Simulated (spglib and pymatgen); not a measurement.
# CsDy2Ag3Te5 in Cmcm

Space group Cmcm (No. 63); a = 4.5831 Å, b = 16.5113 Å, c = 18.6791 Å, α = 90.00°, β = 90.00°, γ = 90.00°

```
atom  site  symmetry       x       y       z
----  ----  --------  ------  ------  ------
Cs      4c       m2m  0.0000  0.5577  0.2500
Dy      8f       m..  0.0000  0.3078  0.0942
Ag      4c       m2m  0.0000  0.1586  0.7500
Ag      8f       m..  0.0000  0.0827  0.0353
Te      8f       m..  0.0000  0.0654  0.6180
Te      8f       m..  0.0000  0.6775  0.0712
Te      4c       m2m  0.0000  0.2456  0.2500
```

**Question.** Do the factor-group analysis of the Γ-point phonons.

**Answer.** Point group mmm, 22 atoms in the primitive cell, 66 modes. Γ = 11Ag + 7B1g + 4B2g + 11B3g + 4Au + 11B1u + 11B2u + 7B3u. Acoustic: B1u + B2u + B3u. IR active: 10B1u + 10B2u + 6B3u. Raman active: 11Ag + 7B1g + 4B2g + 11B3g. Silent: 4Au. (Labels as in phonopy's character tables, standard setting.)

**Question.** State what symmetry allows for the dielectric, piezoelectric and elastic tensors.

**Answer.** 
- Point group: mmm
- Centre of inversion: yes
- Chiral (Sohncke) group: no
- Spontaneous polarisation: forbidden
- Dielectric tensor: 3 independent; non-zero ε11, ε22, ε33
- Piezoelectric tensor: all zero
- Elastic tensor: 9 independent; non-zero C11, C12, C13, C22, C23, C33, C44, C55, C66

(Cartesian frame: a along x, b in the xy plane; Voigt indices.)

Coordinates from mp-1190421 of the Materials Project (computed, not measured). (spglib and pymatgen; tolerance 0.01 Å.)
